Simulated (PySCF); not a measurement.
Gas-phase reaction: 2 SiCl + Cl2 + 2 ClF → 2 SiCl3F

Method: PySCF energies plus ideal-gas RRHO corrections (1 bar). † marks an energy on the PBE0/def2-TZVP geometry and frequencies. CCSD(T) freezes the core. Open shells (unrestricted): SiCl (multiplicity 2); the rest are closed-shell singlets. Spin-orbit splitting is ignored; it lowers the true energy and changes the entropy of SiCl. B3LYP is the form with VWN-RPA correlation. CCSD(T) isn't extrapolated to the basis-set limit.

B3LYP/def2-TZVP† gives ΔH°(298 K) = -1860 kJ.

What do CCSD(T)/def2-SVP†, r2SCAN/def2-TZVP†, BLYP/def2-TZVP† give?

CCSD(T)/def2-SVP†: -1906 kJ; r2SCAN/def2-TZVP†: -1992 kJ; BLYP/def2-TZVP†: -1768 kJ. For scale, ΔH°(298 K) is -1860 kJ at this level, -1965 kJ at ωB97M-V/def2-TZVP†, and runs from -2066 to -1553 kJ over the 20 levels computed.
